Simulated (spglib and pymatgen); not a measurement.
BaGa$_{2}$GeSe$_{6}$: triclinic, a = 6.6378 Å, b = 6.6798 Å, c = 6.6809 Å, α = 100.30°, β = 100.66°, γ = 99.85°.

Question: Give the spacings of the planes (110) and (2 -2 3) and the angle between them.

Answer: d(110) = 4.112 Å, d(2 -2 3) = 1.633 Å, angle between normals 77.2°; both lie in the zone [3 -3 -4].

Question: Compute d for (-1 -1 3) and (-1 3 3) and their interplanar angle.

Answer: d(-1 -1 3) = 2.162 Å, d(-1 3 3) = 1.424 Å, angle between normals 60.5°; both lie in the zone [-3 0 -1].

Question: Give the spacings of the planes (102) and (-2 2 3) and the angle between them.

Answer: d(102) = 2.637 Å, d(-2 2 3) = 1.641 Å, angle between normals 57.9°; both lie in the zone [-4 -7 2].

The structure is the DFT-relaxed one (GGA, GGA+U or r2SCAN) of Materials Project entry mp-1227970. (spglib and pymatgen; tolerance 0.01 Å.)
